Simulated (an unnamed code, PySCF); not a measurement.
Isomers of CH5GaO2: 1 is [CH3][Ga]([OH])[OH], 2 is [OH][GaH][O]C; one conformer of each (the lowest of an xTB search), B3LYP-D3(BJ)/def2-TZVP minima.
Isomer 1 (charge 0, multiplicity 1):
```xyz
9

C     -1.463    -0.134     0.120
Ga     0.467     0.165    -0.039
O      1.159     1.817    -0.114
O      1.761    -1.087    -0.130
H     -1.837    -0.656    -0.761
H     -1.978     0.820     0.213
H     -1.682    -0.745     0.997
H      2.119     1.817    -0.193
H      1.453    -1.997    -0.093
```
Isomer 2 (charge 0, multiplicity 1, Z-matrix in Å and degrees):
```
O
C 1 1.4200
H 2 1.0935 1 112.86
H 2 1.0938 3 108.50 1 -121.29
H 2 1.0939 3 108.49 4 -117.38
Ga 1 1.7793 2 123.53 3 0.44
O 6 1.7978 1 112.49 2 -0.03
H 7 0.9615 6 114.78 1 180.00
H 6 1.5464 1 121.18 2 179.99
```

No zero-point or thermal terms.

Cores are frozen in the correlated methods. Filled d and f shells under p-block atoms count as core. Rows in 6-31G*, STO-3G carry no dispersion term and start afresh at each structure (6-31G* with six Cartesian d functions); the Pople sets are all-electron and without relativity. MP2/6-31G* freezes PySCF's default core, which leaves 3d correlated.

Programs: unnamed code (Gaussian basis) for Hartree–Fock, density functionals and correlated methods; PySCF for 6-31G* rows, STO-3G rows, the dispersion terms. Each number belongs to the level named beside it.

```
level                   electronic energy of isomer 2 less that of isomer 1 (kcal/mol)
----------------------  --------------------------------------------------------------
HF/STO-3G                                                                         6.75
HF/cc-pVTZ                                                                       19.98
PBE-D3(BJ)/def2-TZVPP                                                            23.00
PBE-D4/def2-TZVPP                                                                22.91
BLYP-D3(BJ)/def2-TZVPP                                                             ___
PBE0-D4/def2-TZVPP                                                               23.35
MP2/6-31G*                                                                       20.16
MP2/cc-pVTZ                                                                        ___
CCSD(T)/cc-pVDZ                                                                  20.32
```

Task: What belongs in the gaps?

Result: 
- BLYP-D3(BJ)/def2-TZVPP, electronic energy of isomer 2 less that of isomer 1 (kcal/mol): 21.82
- MP2/cc-pVTZ, electronic energy of isomer 2 less that of isomer 1 (kcal/mol): 24.76

The unnamed code is an electronic-structure program.
